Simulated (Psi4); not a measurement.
CH₂BNO₂ (SMILES O=C=NBO), singlet, at a GFN2-xTB geometry; B3LYP/6-31G, TDA run with Psi4.

The Psi4 input:
```
memory 2 GB

molecule {
0 1
  B    -1.22739411   -0.39522146   -0.34503833
  H    -1.74930760   -1.31182457    0.16122453
  N     0.08411669    0.00058170    0.04676661
  C     1.10950989   -0.02582967    0.64608261
  O     2.13804285    0.03633394    1.16989651
  O    -1.87928939    0.26680196   -1.28891043
  H    -1.42962574    1.01375077   -1.68778344
symmetry c1
}

set basis 6-31g
set puream true
set save_jk true
set tdscf_states [5]
set tdscf_tda true
set d_convergence 1e-8

energy('td-b3lyp')
print_variables()
```

Q: Write the output that Psi4 gives for this input, abridged.

A: 
```
   => Loading Basis Set <=

    Name: 6-31G
    Role: ORBITAL
    Keyword: BASIS

         ---------------------------------------------------------
                                   SCF
               by Justin Turney, Rob Parrish, Andy Simmonett
                          and Daniel G. A. Smith
                              RKS Reference
         ---------------------------------------------------------

  ==> Geometry <==

    Molecular point group: c1
    Full point group: C1

    Geometry (in Angstrom), charge = 0, multiplicity = 1:

       Center              X                  Y                   Z               Mass
    ------------   -----------------  -----------------  -----------------  -----------------
         B           -1.254347686203    -0.393747216898    -0.361472414823    11.009305360000
         H           -1.776261176203    -1.310350326898     0.144790445177     1.007825032230
         N            0.057163113797     0.002055943102     0.030332525177    14.003074004430
         C            1.082556313797    -0.024355426898     0.629648525177    12.000000000000
         O            2.111089273797     0.037808183102     1.153462425177    15.994914619570
         O           -1.906242966203     0.268276203102    -1.305344514823    15.994914619570
         H           -1.456579316203     1.015225013102    -1.704217524823     1.007825032230

  Running in c1 symmetry.

  Rotational constants: A =      1.90725  B =      0.07639  C =      0.07345 [cm^-1]
  Rotational constants: A =  57178.06496  B =   2290.24739  C =   2202.04524 [MHz]
  Nuclear repulsion =  137.978107167736624

  Charge       = 0
  Multiplicity = 1
  Electrons    = 36
  Nalpha       = 18
  Nbeta        = 18

  ==> Algorithm <==

  SCF Algorithm Type is DF.
  DIIS enabled.
  MOM disabled.
  Fractional occupation disabled.
  Guess Type is SAD.
  Energy threshold   = 1.00e-06
  Density threshold  = 1.00e-08
  Integral threshold = 1.00e-12

  ==> Primary Basis <==

  Basis Set: 6-31G
    Blend: 6-31G
    Number of shells: 29
    Number of basis functions: 49
    Number of Cartesian functions: 49
    Spherical Harmonics?: true
    Max angular momentum: 1

  ==> DFT Potential <==

   => LibXC <=

    Version 7.1.2
    S. Lehtola, C. Steigemann, M. J. T. Oliveira, and M. A. L. Marques,  SoftwareX 7, 1–5 (2018) (10.1016/j.softx.2017.11.002)

   => Composite Functional: B3LYP <=

    B3LYP Hyb-GGA Exchange-Correlation Functional

[...]
  @DF-RKS Final Energy:  -269.34719565208519
    Total Energy =                       -269.3471956520851904
[...]
     2        A->A (1 A)       0.26078         7.09610        -269.08642       0.0616          0.0050          0.0000          0.0000
     3        A->A (1 A)       0.28255         7.68847        -269.06465       0.0009          0.0000         -0.0000         -0.0000
     4        A->A (1 A)       0.29088         7.91514        -269.05632       0.0190          0.0197         -0.0000         -0.0000
     5        A->A (1 A)       0.34052         9.26611        -269.00667       0.5087          0.0966         -0.0000         -0.0000

Contributing excitations
Only contributions with abs(coeff) > 1.00e-01 will be printed:

Excited State    1 (1 A):   0.22614 au   201.48 nm f = 0.0031
  Sums of squares: Xssq =  1.000000e+00
     18a  ->  19a    -0.994401 (98.883%)

Excited State    2 (1 A):   0.26078 au   174.72 nm f = 0.0616
  Sums of squares: Xssq =  1.000000e+00
     17a  ->  19a    -0.796772 (63.485%)
     18a  ->  20a    -0.578837 (33.505%)

Excited State    3 (1 A):   0.28255 au   161.26 nm f = 0.0009
  Sums of squares: Xssq =  1.000000e+00
     17a  ->  20a    -0.978286 (95.704%)
     17a  ->  21a    -0.154760 ( 2.395%)

Excited State    4 (1 A):   0.29088 au   156.64 nm f = 0.0190
  Sums of squares: Xssq =  1.000000e+00
     16a  ->  19a    -0.993158 (98.636%)

Excited State    5 (1 A):   0.34052 au   133.80 nm f = 0.5087
  Sums of squares: Xssq =  1.000000e+00
     16a  ->  20a    -0.450630 (20.307%)
     17a  ->  19a     0.389578 (15.177%)
     17a  ->  22a     0.232949 ( 5.427%)
     18a  ->  20a    -0.590431 (34.861%)
     18a  ->  21a     0.454937 (20.697%)
     18a  ->  23a     0.101348 ( 1.027%)

******************************************************************************************
**********                               WARNING                                **********
**********       The names of excited state variables changed between 1.5       **********
**********     and 1.6. For a quick solution, remove the symmetry specifier     **********
**********   from the variable name. For full details, see 'Notes on Psivars'   **********
**********                        in the documentation.                         **********
******************************************************************************************

  Variable Map:
  ----------------------------------------------------------------------------
[...]
  Array Variable Map:
  ----------------------------------------------------------------------------
[...]
[...]
```
